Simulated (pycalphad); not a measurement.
**Freezing of Ce-Al alloys with rising Al**

Computed with pycalphad from the COST 507 light-alloy database (1999), at 1 atm. These are 1990s assessments: newer ones move some temperatures and phases. Phase fractions are per mole of atoms.

Scheil-Gulliver runs (no diffusion in the solid, steps of 4 K) beside full equilibrium.

| alloy | liquidus (°C) | Scheil, half solid (°C) | Scheil, 80 % solid (°C) | Scheil, invariant end (°C) | liquid left at that end | equilibrium solidus (°C) |
|---|---|---|---|---|---|---|
| Ce-1.187Al (wt.%) | 711 | 634 | at the invariant end | 584 | 0.41 | 584 |
| Ce-14.59Al (wt.%) | 1228 | 757 | at the invariant end | 668 | 0.42 | 668 |
| Ce-75.1Al (wt.%) | 868 | at the invariant end | at the invariant end | 624 | 0.84 | 624 |
